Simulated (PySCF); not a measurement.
Gas-phase reaction: 3 (CH3)3N + 2 H2 ⇌ 3 CH3NH2 + 2 C3H8

Energies from PySCF (xtb for GFN2), thermal terms from the rigid-rotor harmonic-oscillator model, ideal gas at 1 bar. † marks an energy on the PBE0/def2-TZVP geometry and frequencies; other levels use their own. MP2 freezes the core. 6-31G* has spherical d functions here. All species are closed-shell singlets. B3LYP is the form with VWN-RPA correlation. MP2 isn't extrapolated to the basis-set limit.

| level | ΔH°(298 K), kJ |
|---|---|
| B3LYP/6-31G* | ? |
| BLYP/def2-TZVP† | ? |
| GFN2-xTB | -8 |
| M06-2X/def2-TZVP† | -169 |
| MP2/def2-SVP† | -174 |
| PBE0/def2-QZVP† | ? |
| PBE0/def2-SVP† | ? |
| r2SCAN/def2-TZVP† | -187 |

Question: What belongs in the gaps?

Answer: 
- B3LYP/6-31G*, ΔH°(298 K), kJ: -151
- BLYP/def2-TZVP†, ΔH°(298 K), kJ: -205
- PBE0/def2-QZVP†, ΔH°(298 K), kJ: -219
- PBE0/def2-SVP†, ΔH°(298 K), kJ: -183
